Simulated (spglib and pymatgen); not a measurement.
A powder of Zn2GaAgSe4 is tetragonal.

Simulated powder pattern, Cu Kα, λ = 1.54184 Å (kinematic, ideal powder, no thermal factors, no anomalous dispersion; the 18 strongest lines at most, above 1 %, up to 2θ = 90°):

```tsv
2θ (°)	I/Imax (%)
26.51	100
27.92	1.6
34.99	2.3
43.50	25
44.21	48
51.66	30
52.90	14
63.21	7.8
65.38	3.6
69.78	5.7
70.82	11
80.35	15
81.84	7.4
85.92	6.3
86.91	3.2
88.87	3.1
```

Problem. What lattice and cell parameters give these lines?

Solution. Centring I, a = b = 5.8846 Å, c = 11.4185 Å, α = β = γ = 90.00°. Lines: 26.51° (112), 27.92° (103), 34.99° (211), 43.50° (220), 44.21° (204), 51.66° (312), 52.90° (116), 63.21° (400), 65.38° (008), 69.78° (332), 70.82° (316), 80.35° (424), 81.84° (228), 85.92° (512), 86.91° (336), 88.87° (1 1 10). The structure behind the pattern has space group I-42m (No. 121); the lines alone need not fix it.

The structure is the DFT-relaxed one (GGA, GGA+U or r2SCAN) of Materials Project entry mp-1206353. By spglib and pymatgen, symprec 0.01 Å.
